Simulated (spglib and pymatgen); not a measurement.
Space group I4/mcm (No. 140); a = b = 5.677 Å, c = 8.523 Å, α = β = γ = 90.00°

```json
[
 {"atom": "Ti", "site": "8h", "symmetry": "m.2m", "x": "0.2016", "y": "0.2984", "z": "0.0000"},
 {"atom": "Ti", "site": "4a", "symmetry": "422", "x": "0.0000", "y": "0.0000", "z": "0.2500"},
 {"atom": "Pd", "site": "4b", "symmetry": "-42m", "x": "0.0000", "y": "0.5000", "z": "0.2500"},
 {"atom": "O", "site": "4c", "symmetry": "4/m..", "x": "0.0000", "y": "0.0000", "z": "0.0000"}
]
```

Decompose the zone-centre vibrations into irreducible representations and say which are IR or Raman active.

Point group 4/mmm, 10 atoms in the primitive cell, 30 modes. Γ = A1g + 2A2g + B1g + 2B2g + 3Eg + A1u + 4A2u + B1u + 6Eu. Acoustic: A2u + Eu. IR active: 3A2u + 5Eu. Raman active: A1g + B1g + 2B2g + 3Eg. Silent: 2A2g + A1u + B1u. (Labels as in phonopy's character tables, standard setting.)

The structure is the DFT-relaxed one (GGA, GGA+U or r2SCAN) of Materials Project entry mp-760414. (spglib and pymatgen; tolerance 0.01 Å.)
